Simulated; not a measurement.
Diatomic NaMg-, closed-shell singlet (lowest of 2S+1 = 1, 3 at CCSD(T)/def2-TZVPP on PBE0 minima; our sources give no spin for the ground state, which may be another).

The constants come from a fifth-degree fit in 1/R (seven points, main isotopes). Runs in def2 and cc sets follow the lowest solution found near the PBE0 minimum. The singlet is held restricted.

Correlated levels freeze the inner cores; with def2 sets outer-core shells near the valence are correlated too.

The values were computed with an electronic-structure code (Gaussian orbitals).

What bond length and harmonic frequency does B97M-V/def2-TZVPP give?

r_e = 3.928 Å, ω_e = 71 cm⁻¹.

What bond length and harmonic frequency does wB97M-V/def2-TZVPP give?

r_e = 3.987 Å, ω_e = 73 cm⁻¹.

What bond length and harmonic frequency does CCSD(T)/def2-TZVPP give?

r_e = 3.895 Å, ω_e = 74 cm⁻¹.

Doubts at one or more of the structures used: a restricted determinant that unrestricted orbitals would lower (CCSD(T)/def2-TZVPP).

The program is an electronic-structure code.
